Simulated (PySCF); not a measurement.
Gas-phase reaction: SiO(OH)₂ + 2 SiH₃ ⇌ 3 SiO + 4 H₂

Energies from PySCF, thermal terms from the rigid-rotor harmonic-oscillator model, ideal gas at 1 bar. † marks an energy on the PBE0/def2-TZVP geometry and frequencies; other levels use their own. MP2 and CCSD(T) freeze the core. 6-31G* has spherical d functions here. Open shells (unrestricted): SiH₃ (multiplicity 2); the rest are closed-shell singlets. B3LYP is the form with VWN-RPA correlation. SiO(OH)₂: computed as isolated molecules; such fragments, hydroxides, amides, oligomers or adducts are transient or little studied in the gas. MP2 isn't extrapolated to the basis-set limit. CCSD(T) isn't extrapolated to the basis-set limit. Warning, large T1 diagnostic: SiO (CCSD(T)/def2-SVP†).

```json
[
 {"level": "B3LYP/6-31G*", "ΔH°(298 K), kJ": "90"},
 {"level": "BLYP/def2-TZVP†", "ΔH°(298 K), kJ": "(withheld)"},
 {"level": "CCSD(T)/def2-SVP†", "ΔH°(298 K), kJ": "114"},
 {"level": "HF/6-31G*", "ΔH°(298 K), kJ": "(withheld)"},
 {"level": "HF/def2-TZVP†", "ΔH°(298 K), kJ": "314"},
 {"level": "M06-2X/def2-TZVP†", "ΔH°(298 K), kJ": "(withheld)"},
 {"level": "MP2/def2-SVP†", "ΔH°(298 K), kJ": "121"},
 {"level": "LDA/def2-TZVP†", "ΔH°(298 K), kJ": "(withheld)"}
]
```

### Question
Some entries are withheld; supply them.

### Answer

- BLYP/def2-TZVP†, ΔH°(298 K), kJ: 40
- HF/6-31G*, ΔH°(298 K), kJ: 277
- M06-2X/def2-TZVP†, ΔH°(298 K), kJ: 164
- LDA/def2-TZVP†, ΔH°(298 K), kJ: 248
